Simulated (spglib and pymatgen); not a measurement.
# CeCuSb₂ in P4/nmm

Space group P4/nmm, origin choice 1 (No. 129); a = b = 4.382 Å, c = 10.104 Å, α = β = γ = 90.00°

```tsv
atom	site	symmetry	x	y	z
Ce	2c	4mm	0.5000	0.0000	0.2496
Cu	2a	-4m2	0.0000	0.0000	0.0000
Sb	2c	4mm	0.0000	0.5000	0.1486
Sb	2b	-4m2	0.5000	0.5000	0.5000
```

### Question
Generate every atomic position in the conventional cell.

### Answer
8 atoms, in fractional coordinates:

```csv
atom,x,y,z
Ce,0.0000,0.5000,0.7504
Ce,0.5000,0.0000,0.2496
Cu,0.0000,0.0000,0.0000
Cu,0.5000,0.5000,0.0000
Sb,0.0000,0.5000,0.1486
Sb,0.5000,0.0000,0.8514
Sb,0.0000,0.0000,0.5000
Sb,0.5000,0.5000,0.5000
```

Coordinates from mp-672238 of the Materials Project (computed, not measured). (spglib and pymatgen; tolerance 0.01 Å.)
